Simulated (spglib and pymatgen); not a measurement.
**Na2SnSe3 in P2₁/c**

Space group P2₁/c (No. 14); a = 7.278 Å, b = 16.269 Å, c = 6.192 Å, α = γ = 90.00°, β = 112.89°

```
atom  site  symmetry       x       y       z
----  ----  --------  ------  ------  ------
Na      4e         1  0.2351  0.0264  0.3256
Na      4e         1  0.5501  0.1659  0.0130
Sn      4e         1  0.0451  0.8342  0.3715
Se      4e         1  0.5914  0.3558  0.0343
Se      4e         1  0.1965  0.4459  0.3229
Se      4e         1  0.0139  0.1817  0.2441
```

### Question
List all atoms of the conventional cell.

### Answer
24 atoms, in fractional coordinates:

```csv
atom,x,y,z
Na,0.2351,0.0264,0.3256
Na,0.2351,0.4736,0.8256
Na,0.7649,0.5264,0.1744
Na,0.7649,0.9736,0.6744
Na,0.4499,0.6659,0.4870
Na,0.4499,0.8341,0.9870
Na,0.5501,0.1659,0.0130
Na,0.5501,0.3341,0.5130
Sn,0.0451,0.6658,0.8715
Sn,0.0451,0.8342,0.3715
Sn,0.9549,0.1658,0.6285
Sn,0.9549,0.3342,0.1285
Se,0.4086,0.6442,0.9657
Se,0.4086,0.8558,0.4657
Se,0.5914,0.1442,0.5343
Se,0.5914,0.3558,0.0343
Se,0.1965,0.0541,0.8229
Se,0.1965,0.4459,0.3229
Se,0.8035,0.5541,0.6771
Se,0.8035,0.9459,0.1771
Se,0.0139,0.1817,0.2441
Se,0.0139,0.3183,0.7441
Se,0.9861,0.6817,0.2559
Se,0.9861,0.8183,0.7559
```

Coordinates from mp-568543 of the Materials Project (computed, not measured). Analysis: spglib and pymatgen, 0.01 Å.
